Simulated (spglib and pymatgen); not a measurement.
**Ti3Zn structure problem**

Ti3Zn: tetragonal, a = 3.9266 Å, b = 3.9266 Å, c = 8.3828 Å, α = 90.00°, β = 90.00°, γ = 90.00°.

Task: Give the spacings of the planes (111) and (131) and the angle between them.

Result: d(111) = 2.636 Å, d(131) = 1.228 Å, angle between normals 27.6°; both lie in the zone [-1 0 1].

Task: Compute d for (2 -1 3) and (2 3 -1) and their interplanar angle.

Result: d(2 -1 3) = 1.487 Å, d(2 3 -1) = 1.080 Å, angle between normals 88.0°; both lie in the zone [-1 1 1].

Task: Compute d for (-1 0 1) and (2 1 -2) and their interplanar angle.

Result: d(-1 0 1) = 3.556 Å, d(2 1 -2) = 1.620 Å, angle between normals 155.6°; both lie in the zone [-1 0 -1].

The structure is the DFT-relaxed one (GGA, GGA+U or r2SCAN) of Materials Project entry mp-1187474. Analysis: spglib and pymatgen, 0.01 Å.
